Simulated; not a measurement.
# A thicker film of NaMgF3 (001), NaF faces from two thinner ones

In a field along its normal an insulating film takes a dipole p. Written as a length, p/(ε₀AE), it should grow by 1 − 1/ε for each ångström added.

Set-up. Plane waves with PAW datasets (the program's set soft_2), PBEsol; perovskite films relaxed at a bulk in-plane lattice constant near the measured one, then held in weak fields of both signs with a dipole correction (A is the cell's area, E the outer field).

```
    run  distance between the outer atoms (Å)  p/(ε₀AE) (Å)
2 units                                 7.846         4.859
3 units                                11.764         6.781
5 units                                19.601             ?
```

**Question.** What value belongs in the row marked “?”, and how far can the other rows tell?

Two rows fix a line: slope = (6.781 − 4.859) / (11.764 − 7.846) = 0.4906, intercept 1.0097. That slope means ε = 1/(1 − 0.4906) = 1.96. At 19.601 it gives 0.4906 × 19.601 + 1.0097 = 10.626 Å, beyond the rows fitted. Rounding of the rows alone allows about ±0.004 Å there; two rows can't show whether the line holds.

The run itself gives 10.631 Å: a miss of +0.005 Å, or 0.0 % of the value. The length is met to within 1 %, though ε is more sensitive than the length: the two thickest films give ε = 1.97.

**Limits.** This is the electronic response alone. A unit is one step of the cut along the normal (a plane, a pair of planes or a cell), and the layers relax along it, away from their bulk spacing where the functional's lattice constant differs from the one held.

Wall times in the study that this comes from, which may hold more runs than are used here (PBEsol, k-mesh 8×8×1, cutoff 420 eV), all on 4 threads of Arm Neoverse N1, shared host:

| run | formula | atoms | runs | wall time |
| --- | --- | --- | --- | --- |
| relaxation of atoms | Na3Mg2F7 | 12 | 3 | 49 s to 2.1 min each |
| SCF | Na3Mg2F7 | 12 | 2 | 22 s each |
| relaxation of atoms | Na4Mg3F10 | 17 | 1 | 3.3 min |
| SCF | Na4Mg3F10 | 17 | 2 | 39 s each |
| relaxation of atoms and DOS | Na6Mg5F16 | 27 | 1 | 7.8 min |
| SCF | Na6Mg5F16 | 27 | 2 | 92 s each |
| relaxation of atoms | Na6Mg5F16 | 27 | 2 | 3.4 to 3.5 min each |

[Logs are printed without paths, hosts, clocks, repeated set-up lines and the standing remarks that a program may print on its own settings, such as how far it seeks lower states.]
